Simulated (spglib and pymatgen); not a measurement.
This cell was written in a non-standard basis with a shifted origin.

```
Sm2CoGe2
1.0
   -4.16266     3.06863     7.85990
   -0.07776     5.26375    -2.41124
   -3.09447     0.35020    -2.94381
Co Ge Sm
2 4 4
Direct
  0.96884   0.72118   0.83392
  0.69690   0.89380   0.11164
  0.45794   0.66510   0.10651
  0.89922   0.55270   0.38335
  0.76652   0.06228   0.56221
  0.20780   0.94988   0.83905
  0.66522   0.48620   0.79960
  0.22209   0.54229   0.54999
  0.00052   0.12878   0.14596
  0.44365   0.07269   0.39557
```

Q: Find the space group, the conventional cell and the occupied Wyckoff positions.

A: Monoclinic, point group 2/m, Pearson symbol mS20; the primitive cell holds 10 atoms. Sites, in one of the equivalent choices of origin:

Space group C2/m (No. 12); a = 10.7585 Å, b = 4.2854 Å, c = 10.4229 Å, α = 90.00°, β = 118.58°, γ = 90.00°

```
atom  site  symmetry       x       y       z
----  ----  --------  ------  ------  ------
Sm      4i         m  0.1880  0.0000  0.1108
Sm      4i         m  0.0055  0.0000  0.3323
Co      4i         m  0.2748  0.0000  0.6360
Ge      4i         m  0.4913  0.0000  0.1251
Ge      4i         m  0.3442  0.0000  0.4336
```

Structure: Materials Project mp-1079047, relaxed with DFT. By spglib and pymatgen, symprec 0.01 Å.
